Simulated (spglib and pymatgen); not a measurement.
Given:

```
AgO
1.0
    2.35315    -2.20924     0.00000
    2.35315     2.20924     0.00000
   -0.37701     0.00000     5.54262
Ag O
2 2
Cartesian
  0.98807  -1.10462   2.77131
  1.17657   1.10462   0.00000
  2.07039   2.11486   4.15697
  2.25889  -2.11486   1.38566
```

Find the space group, the conventional cell and the occupied Wyckoff positions.

Monoclinic, point group 2/m, Pearson symbol mS8; the primitive cell holds 4 atoms. Sites, in one of the equivalent choices of origin:

Space group C2/c (No. 15); a = 4.706 Å, b = 4.418 Å, c = 5.555 Å, α = 90.00°, β = 93.89°, γ = 90.00°

```tsv
atom	site	symmetry	x	y	z
Ag	4c	-1	0.2500	0.2500	0.0000
O	4e	2	0.0000	0.0214	0.2500
```

Coordinates from mp-1065190 of the Materials Project (computed, not measured). (spglib and pymatgen; tolerance 0.01 Å.)
